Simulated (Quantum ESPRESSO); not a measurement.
Quick settings and what they miss: La5Mg (P1, 6 atoms in the cell)

Self-consistent single point.

```
La5Mg
1.0
    3.22482     1.86185     5.81402
   -3.22482     1.86185     5.81402
    0.00000    -3.72370     5.81402
La Mg
5 1
Cartesian
  0.81308   1.68756   5.84055
 -1.98198  -0.12080   5.83596
  1.26159  -1.60164   5.78664
 -0.18384   0.08806   2.63213
  0.10250  -0.06139  14.80760
 -0.01135   0.00822   8.70226
```

Method of the run: LDA (PZ), GBRV 1.5 ultrasoft (LDA) pseudopotentials (plane waves; Quantum ESPRESSO).

Base settings: ecutwfc = 40 Ry; ecutrho = 200 Ry; occupations = smearing; smearing = cold; degauss = 0.019992 Ry; potentials = {La: la_lda_v1.uspp.F.UPF, Mg: mg_lda_v1.4.uspp.F.UPF}; K_POINTS = automatic 3 3 3 0 0 0; conv_thr = 1e-10 Ry; mixing_beta = 0.3.

Tight run (finer mesh or higher cutoff; not a proven limit): ecutwfc: 40 Ry → 56 Ry; ecutrho: 200 Ry → 280 Ry; conv_thr: 1e-10 Ry → 7.3e-11 Ry; K_POINTS: automatic 3 3 3 0 0 0 → automatic 5 5 5 0 0 0. It gave Fermi level (on the code's own zero) 10.22 eV; pressure -3.19 GPa; largest force (vector length) 0.583 eV/Å.

Quick runs, as changes from the base:
- A: ecutwfc: 40 Ry → 28 Ry; ecutrho: 200 Ry → 140 Ry; smearing: cold → mp; degauss: 0.019992 Ry → 0.036749 Ry; pseudopotentials: {La: la_lda_v1.uspp.F.UPF, Mg: mg_lda_v1.4.uspp.F.UPF} → {La: la_pbesol_v1.uspp.F.UPF, Mg: mg_pbesol_v1.4.uspp.F.UPF}; K_POINTS: automatic 3 3 3 0 0 0 → automatic 4 4 4 0 0 0 [PBEsol]
- B: ecutwfc: 40 Ry → 24 Ry; ecutrho: 200 Ry → 120 Ry; K_POINTS: automatic 3 3 3 0 0 0 → automatic 1 1 1 0 0 0
- C: ecutwfc: 40 Ry → 20 Ry; ecutrho: 200 Ry → 100 Ry; smearing: cold → mp; degauss: 0.019992 Ry → 0.0147 Ry; K_POINTS: automatic 3 3 3 0 0 0 → automatic 4 4 4 0 0 0
- D: smearing: cold → mp; degauss: 0.019992 Ry → 0.0147 Ry; conv_thr: 1e-10 Ry → 7.3e-06 Ry; K_POINTS: automatic 3 3 3 0 0 0 → automatic 4 4 4 0 0 0

Energies are extrapolated to zero smearing width, which holds to low order in the width alone (under cold and Methfessel-Paxton smearing the free energy itself is taken).

Dashes: energy of A, another energy zero; time of B, under 30 s; pressure of D, not trusted under this conv_thr with d or f elements.

† marks runs with another functional, U, potentials or spin treatment: their distance from the tight run is not a convergence error alone.

The count of work is k-points × plane waves × bands × iterations; it is no time. Core times come from one kind of shared machine and are given to one figure; runs under 30 s give none.

The starting cell comes from a database of computed structures (which also holds hypothetical and non-ambient phases and stackings), without a prior relaxation at this level. Its atoms were displaced at random from the sites of space group no. 155. In the base run, with a pressure of about -3 GPa the cell is away from its equilibrium volume at this level.

| run | energy less tight (meV/atom) | pressure less tight (GPa) | largest miss in a force vector (eV/Å) | count of work / tight | core time / tight (rough) |
|---|---|---|---|---|---|
| A† | – | -0.71 | 0.052 | 0.22 | 0.2 |
| B | 647.7 | -6.43 | 1.732 | 0.0059 | – |
| C | 1060.0 | -22.46 | 0.059 | 0.13 | 0.1 |
| D | 0.5 | – | 0.052 | 0.19 | 0.2 |

Among the runs at the tight run's level, the energy misses run from 0.5 to 1060.0 meV/atom.
